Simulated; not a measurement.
# Lattice dynamics of AgHPd (built on the sites of a database entry of LiHPd), part 2 of 2

How does AgHPd (built on the sites of a database entry of LiHPd) vibrate, and is this structure a minimum?

DFT r2SCAN, scalar-relativistic, plane waves, PAW.

So far: The structure; Bringing the structure to rest. The relaxed cell has a = 2.814, c = 4.384 Å (conventional setting).

The structure was built from a prototype and need not be the compound's stable phase.

## 3. Relaxing to small forces for the phonons

Phonons need a cell at rest on their own settings, so the relaxation is repeated with tight tolerances on forces and stress, using the mesh and the filling of the phonon run that follows.

input.yaml reads:

```yaml
crystal:
  lattice:
    - [2.8138936639, 0.0, 0.0]
    - [0.0, 2.8138936639, 0.0]
    - [0.0, 0.0, 4.3841677596]
  atoms:
    - { symbol: Ag, position: [0.5, 0.5, 0.5] }
    - { symbol: H, position: [0.5, 0.5, 0.0] }
    - { symbol: Pd, position: [0.0, 0.0, 0.0] }
kpoints:
  mp_grid: { grid: [16, 16, 12] }
hamiltonian:
  xc: r2scan
scf:
  occupations: { method: methfessel_paxton, width: 0.2 }
output:
  forces: true
  stress: true
  eigenvalues: true
relax:
  adjacent_minimum: "off"
  f_tol: 0.001
  max_steps: 60
  cell: { stress_tol: 0.01 }
```

Launch:

```bash
$ dft run input.yaml --threads 8 --pin off --max-ram 14336MiB --backend cpu --events-out ev --progress --plain --runs-dir out
```

Numbers of over 12 decimals in the logs are rounded to 6 here.

Output:

```text
[...]
Crystal: 3 atoms, lattice volume = 34.714 Å³
Basis set: ecut = 500 eV, 863 PW (Γ), exchange–correlation on 96×96×128 points (64 copies of the dense FFT grid, shifted against one another)
Bands: 23, of which v1, the nominal top of the filled ones, is band 19 counted from 1 (18 counted from 0)
Symmetry: 16 space group operations
[...]
k-points: 315 of 3072
[...]
k-point 314: bands = [... 15 lower, 14.6779, 15.3867, 16.9453, 21.8470, 23.2721, 23.2721, 24.1899, 24.1899]
--- Relaxed structure (4 steps of the walk, 4 accepted, 1 SCFs on fresh bases) ---
[...]
cell:  # Å, volume = 34.6998 Å³
    - [2.814246, 0, 0.0]
    - [0, 2.814246, 0.0]
    - [0.0, 0.0, 4.381304]
  atoms:
    - { symbol: Ag, position: [0.5, 0.5, 0.500000] }
    - { symbol: H, position: [0.5, 0.5, 0.0] }
    - { symbol: Pd, position: [0, 0, 0.0] }
[key lines of the parts left out:]
SCF converged after 6 iterations
Free energy (F): -14605.873694 eV
Fermi energy:    17.406411 eV
P = ⅓ Tr σ = -0.0007 GPa (-0.007 kbar)
```

Elapsed: 30 s, on 8 threads of Arm Neoverse N1, shared host; peak memory 0.67 GiB; 3.8 min of CPU time.

Little changed from the start: no atom moved by 0.005 Å and no cell edge by 0.1 %.

Numbers from this step:

```yaml
pressure: -7.17e-4 GPa
```

The forces vanish by symmetry and the pressure is -0.001 GPa, within the tolerances set. The cell now holds 11.57 Å³/atom.

## 4. Modes at Γ

The zone centre is the only wavevector solved here; it holds the modes that light can see, as far as symmetry allows. No field response is asked, since the mesh shows no gap.

input.yaml, the sections that differ from step 3:

```yaml
crystal:
  lattice:
    - [2.814245692, 0.0, 0.0]
    - [0.0, 2.814245692, 0.0]
    - [0.0, 0.0, 4.3813042207]
  atoms:
    - { symbol: Ag, position: [0.5, 0.5, 0.5] }
    - { symbol: H, position: [0.5, 0.5, 0.0] }
    - { symbol: Pd, position: [0.0, 0.0, 0.0] }
output:
  eigenvalues: true
phonons:
  method: dfpt
# kpoints, hamiltonian, scf: as in step 3
# relax: removed
```

Output:

```text
[...]
Crystal: 3 atoms, lattice volume = 34.700 Å³
Basis set: ecut = 500 eV, 863 PW (Γ), exchange–correlation on 144×144×192 points (216 copies of the dense FFT grid, shifted against one another)
Bands: 23, of which v1, the nominal top of the filled ones, is band 19 counted from 1 (18 counted from 0)
Symmetry: 16 space group operations
k-points: 882 of 3072 (irreducible under 2 space group operations, time reversal used)
[...]
SCF iter   1: F=—  HF=-14605.882680 eV  |F-HF|=—  |Δ(HF+E_count)|=         —  Δρ=1.74e-2  dr2=1.09e-1  dr2_τ=8.40e-3  ethr=1.77e-3  ⟨swp⟩=4.8  Hψ=78425  notcnv=0
[...]
SCF iter  11: F=-14605.873695 eV  HF=-14605.873695 eV  |F-HF|=1.27e-11  |Δ(HF+E_count)|=  2.26e-10  S|Δr|=    0.00e0  Δρ=1.93e-7  dr2=9.93e-12  dr2_τ=5.37e-13  ethr=1.00e-12  ⟨swp⟩=4.4  Hψ=97162  notcnv=0
SCF 1 converged in 11 iterations: F = -14605.873695 eV  dr2 = 9.93e-12
[...]
DFPT response loops at Γ: preconditioner auto → Kerker (q_TF=auto, 2.770 Å⁻¹) (partly filled bands, converged f_vac=0.000); β = 1.00, the filter's whole step (`scf.mixing.beta` (0.50) is not read by the response loops under this deck's `scf.mixing.preconditioner`; to damp them name `kerker` or `kerker_dos`, under which they read `scf.mixing.beta`, and type it under 1.00, their step now; both keys bind the ground state too); Broyden in place of MSR1
SCF converged after 11 iterations
[...]
Free energy (F): -14605.873695 eV
[...]
Internal energy: -14605.873637 eV  (E = F + TS)
E sigma→0 (E₀):  -14605.873680 eV
Entropy (-TS):   -0.000057 eV (-0.019 meV/atom)
Fermi energy:    17.406412 eV
[...]
--- Band table (eV; the first three rows and the last of 882) ---
  k-point 0: bands = [... 15 lower, 13.9282, 15.9059, 15.9059, 15.9605, 18.1115, 21.4854, 29.1466, 29.1466]
  k-point 1: bands = [... 15 lower, 13.9304, 15.8722, 15.8722, 15.9575, 17.6550, 22.0219, 29.2589, 29.2589]
  k-point 2: bands = [... 15 lower, 13.9363, 15.7790, 15.7790, 15.9492, 16.7573, 23.1456, 29.5869, 29.5869]
  k-point 881: bands = [... 15 lower, 14.6779, 15.3867, 16.9453, 21.8470, 23.2721, 23.2721, 24.1899, 24.1899]
--- Phonons (Γ-DFPT): 6 representative perturbations + reference, on 882 of 3072 k-points (Σ response iterations 48) ---
  k mesh reduced under 2 symmetry operations, with k and −k counted as one. Each operation leaves every solved perturbation unchanged. A smaller set is not considered because the functional reads the kinetic-energy density
  ASR residual: 2.294e-4 → 0.000e0 eV/Å²; symmetrization residual: 9.395e-7 eV/Å²
  ASR residual per site (eV/Å²): 6.46e-5 7.86e-6 2.29e-4
  Γ frequencies (cm⁻¹): 0.00 0.00 0.00 80.63 80.63 134.13 134.13 156.34 658.72
  non-analytic LO–TO correction: not included (Born effective charges unavailable; polar crystals: no LO–TO splitting at Γ)
```

It took 8 min on 8 threads; peak memory 2.8 GiB.

Numbers from this step:

```yaml
sum_rule_residual_before_enforcement: 2.29e-4 eV/Å²
point_group: 4/mmm
highest_optical_mode_at_the_zone_centre_no_lo_to_term: 658.7 cm⁻¹
lowest_optical_zone_centre_mode: 80.63 cm⁻¹
```

Patterns of degenerate modes are one choice out of their space. The modes at Γ (shares of kinetic energy by element, %):

| mode | frequency (cm⁻¹) | symmetry | Ag % | H % | Pd % |
| --- | --- | --- | --- | --- | --- |
| 1 | 0.0 | acoustic | 50 | 0 | 49 |
| 2 | 0.0 | acoustic | 50 | 0 | 49 |
| 3 | 0.0 | acoustic | 50 | 0 | 49 |
| 4 | 80.6 | Eu | 46 | 11 | 43 |
| 5 | 80.6 | Eu | 46 | 11 | 43 |
| 6 | 134.1 | Eu | 3 | 89 | 8 |
| 7 | 134.1 | Eu | 3 | 89 | 8 |
| 8 | 156.3 | A2u | 49 | 0 | 51 |
| 9 | 658.7 | A2u | 1 | 99 | 0 |

Displacements in mode 4 (80.6 cm⁻¹), the largest set to 1:
```
Ag1  0.00  0.20  0.00
H2   0.00 -1.00  0.00
Pd3  0.00 -0.19  0.00
```

Displacements in mode 9 (658.7 cm⁻¹), the largest set to 1:
```
Ag1  0.00  0.00 -0.01
H2   0.00  0.00  1.00
Pd3  0.00  0.00  0.00
```

Before it was imposed, the acoustic sum rule was missed by 2.3e-4 eV/Å². Small misses are needed for a sound result but don't prove that mesh and cutoff are converged. The lowest optical mode is real, 80.6 cm⁻¹.

## 5. Another isotope, element Ag, natural mass 107.868 amu

An isotope changes the mass and not the force constants, so no new electronic calculation is needed; the shifts show which modes move this element.

The same force constants with the mass of Ag changed from 107.868 to 108.905 u (phonopy, no LO-TO term). Both lists are sorted by frequency; levels can cross, so a row need not hold one and the same mode. Modes under 3 cm⁻¹ are left out. Isotope shifts, by row:

| q | rank | natural mass (cm⁻¹) | changed mass (cm⁻¹) |
| --- | --- | --- | --- |
| 0 0 0 | 4 | 80.63 | 80.45 |
| 0 0 0 | 5 | 80.63 | 80.45 |
| 0 0 0 | 6 | 134.1 | 134.1 |
| 0 0 0 | 7 | 134.1 | 134.1 |
| 0 0 0 | 8 | 156.3 | 156 |
| 0 0 0 | 9 | 658.7 | 658.7 |

A mode of this element alone would shift by -0.48 %. The highest zone-centre frequency without the field goes from 658.7 to 658.7 cm⁻¹ (-0.0 %). The product of the frequency ratios over all optical modes at Γ is 0.993; the product rule, (m/m′)^(3k/2) (M′/M)^(3/2) with k = 1 such atoms and M the mass of the cell, gives 0.993.

## 6. Isotope substitution, element H, natural mass 1.008 amu

The same for H, from 1.01 to 2.01 u.

A mode of this element alone would shift by -29.26 %. The highest zone-centre frequency without the field goes from 658.7 to 467.8 cm⁻¹ (-29.0 %). The product of the frequency ratios over all optical modes at Γ is 0.356; the product rule, (m/m′)^(3k/2) (M′/M)^(3/2) with k = 1 such atoms and M the mass of the cell, gives 0.357.

## 7. Another isotope, element Pd, natural mass 106.42 amu

The same for Pd, from 106.42 to 109.91 u.

The same force constants with the mass of Pd changed from 106.420 to 109.905 u (phonopy, no LO-TO term). Both lists are sorted by frequency; levels can cross, so a row need not hold one and the same mode. Modes under 3 cm⁻¹ are left out. Isotope shifts, by row:

| q | rank | natural mass (cm⁻¹) | changed mass (cm⁻¹) |
| --- | --- | --- | --- |
| 0 0 0 | 4 | 80.63 | 80.07 |
| 0 0 0 | 5 | 80.63 | 80.07 |
| 0 0 0 | 6 | 134.1 | 134 |
| 0 0 0 | 7 | 134.1 | 134 |
| 0 0 0 | 8 | 156.3 | 155.1 |
| 0 0 0 | 9 | 658.7 | 658.7 |

A mode of this element alone would shift by -1.60 %. The highest zone-centre frequency without the field goes from 658.7 to 658.7 cm⁻¹ (+0.0 %). The product of the frequency ratios over all optical modes at Γ is 0.976; the product rule, (m/m′)^(3k/2) (M′/M)^(3/2) with k = 1 such atoms and M the mass of the cell, gives 0.976.

## 8. Summary of results

```yaml
space_group_after_relaxation_within_0p01_a: P4/mmm
volume_per_atom: 11.6 Å³
electronic_character: no gap on this mesh
highest_optical_mode_at_the_zone_centre_no_lo_to_term: 659 cm⁻¹
lowest_optical_zone_centre_mode: 80.6 cm⁻¹
imaginary_modes_at_gamma_the_only_wavevector_solved: none
```

In words: The structure is stable against zone-centre distortions, since no mode there is imaginary; other wavevectors were not solved, so zone-boundary instabilities are untested. The optical modes at Γ span 81 to 659 cm⁻¹. No dispersion was computed. The highest mode in this list at Γ, 658.7 cm⁻¹, is mostly motion of H (99 % of the kinetic energy). With no gap, or one that is small against the smearing, the frequencies hang on the k mesh and the smearing, most of all near Kohn anomalies. The starting cell was built on a prototype and not taken from a measurement, so the phase need not exist. These are harmonic frequencies at zero temperature: anharmonic shifts, linewidths and thermal expansion are left out.

[Logs are printed without paths, hosts, clocks, repeated set-up lines and the standing remarks that a program may print on its own settings, such as how far it seeks lower states.]

[Hosts, paths, dates, database ids (printed as entryN), source tags and the programs' standing remarks are cut or masked in the printed files.]
